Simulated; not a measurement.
**Converging the k-point mesh: SrO (I4mm, 2 atoms in the cell)**

```xyz
2
Lattice="0.0000 2.5671 2.5671 2.5671 0.0000 2.5671 2.5671 2.5671 0.0000" Properties=species:S:1:pos:R:3 pbc="T T T"
Sr     0.0000     0.0000     0.0500
O      2.5671     2.5671     2.5671
```

Level of theory: PBEsol, default PAW files made with PBE (plane waves).

Base settings: basis.ecutwfc = 420 eV; kpoints.mp_grid.grid = 8 8 8; hamiltonian.xc = pbesol; hamiltonian.pseudopotentials = {kind: paw} (the program's default PAW files); scf.occupations.method = fermi_dirac; scf.occupations.width = 0.05 eV.

The second cell is the first with its lattice scaled by 0.98.

Only quantities that move along the ladder and can be compared are tabulated.

The count of work is k-points × plane waves × bands × iterations; it is no time. 

The starting cell has typed, rounded lattice constants, without a prior relaxation at this level. Its lattice was rescaled by up to half a per cent. One atom was moved a little off its site on purpose. The program's pressure includes its estimate of the finite-basis (Pulay) stress.

```csv
kpoints.mp_grid.grid,free energy less the last step's (meV/atom),energy of the compressed cell less the first (meV/atom),pressure (GPa),largest difference of a force vector from the last step's (eV/Å),gap on the mesh (eV),count of work / last
2 2 2,100.15,16.41,-0.27,0.204,2.993,0.0038
3 3 3,12.78,16.08,-0.43,0.023,3.689,0.0056
4 4 4,1.94,15.00,-0.55,0.004,3.201,0.012
5 5 5,0.29,14.99,-0.57,0.001,3.393,0.017
6 6 6,0.10,14.99,-0.58,0.000,3.207,0.028
7 7 7,0.01,15.13,-0.58,0.000,3.303,0.038
8 8 8,0.01,14.94,-0.58,0.000,3.207,0.056
9 9 9,0.01,14.99,-0.58,0.000,3.265,0.071
10 10 10,0.01,15.02,-0.58,0.000,3.207,0.096
11 11 11,-0.01,15.04,-0.58,0.000,3.246,0.12
12 12 12,0.00,15.02,-0.58,0.000,3.207,0.15
13 13 13,0.00,15.03,-0.58,0.000,3.235,0.18
14 14 14,0.02,15.02,-0.58,0.000,3.207,0.23
16 16 16,0.00,15.02,-0.58,0.000,3.207,0.33
18 18 18,0.00,15.04,-0.58,0.000,3.207,0.45
19 19 19,-0.01,15.03,-0.58,0.000,3.220,0.52
22 22 22,0.00,15.02,-0.58,0.000,3.207,0.78
24 24 24,0.00,15.02,-0.58,0.000,3.207,1.0
```

Coarsest kpoints.mp_grid.grid that holds the free energy within 5 meV/atom of the last step, with all finer ones: 4 4 4, at 0.012 of the last step's count of work; the step before is off by 13 meV/atom.

Coarsest kpoints.mp_grid.grid that holds the energy of the compressed cell less the first within 0.5 meV/atom of the last step, with all finer ones: 4 4 4, at 0.012 of the last step's count of work; the step before is off by 1.1 meV/atom.

Coarsest kpoints.mp_grid.grid that holds the forces within 0.005 eV/Å of the last step, with all finer ones: 4 4 4, at 0.012 of the last step's count of work; the step before is off by 0.023 eV/Å.

The energy difference between the two cells stays within 1 meV/atom of the last step's from 4 4 4 on, the total only from 5 5 5 on: much of the error is common to both cells and cancels.

The gap on the mesh jumps up and down from mesh to mesh; it is no smooth measure of convergence.

Keys are those of the program.
